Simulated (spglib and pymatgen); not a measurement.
**YbCuBi in P6₃mc**

```cif
data_Bi2Cu2Yb2
_chemical_formula_sum 'Yb2 Cu2 Bi2'
_space_group_name_H-M_alt 'P63mc'
_space_group_IT_number 186
_space_group_name_Hall 'P 6c -2c'
_cell_length_a 4.63586
_cell_length_b 4.63586
_cell_length_c 7.60281
_cell_angle_alpha 90.000
_cell_angle_beta 90.000
_cell_angle_gamma 120.000
loop_
_atom_site_label
_atom_site_type_symbol
_atom_site_symmetry_multiplicity
_atom_site_Wyckoff_symbol
_atom_site_fract_x
_atom_site_fract_y
_atom_site_fract_z
_atom_site_occupancy
Yb1 Yb 2 a 0.00000 0.00000 0.48747 1
Cu1 Cu 2 b 0.33333 0.66667 0.31931 1
Bi1 Bi 2 b 0.66667 0.33333 0.21842 1
```

Describe the stacking of atomic layers parallel to (100) and the surface mesh of an ideal cut.

Surface mesh 4.636 Å × 7.603 Å, angle 90.0°, area 35.25 Å². The stacking repeats (up to a lateral shift) every 4.015 Å. Layers (atoms within 0.1 Å grouped), per mesh:

| layer | height (Å) | atoms | gap to next (Å) |
|---|---|---|---|
| 1 | 0.00 | Yb2 | 1.34 |
| 2 | 1.34 | Bi Cu | 1.34 |
| 3 | 2.68 | Bi Cu | 1.34 |

Coordinates from mp-22953 of the Materials Project (computed, not measured). Worked out with spglib and pymatgen to 0.01 Å.
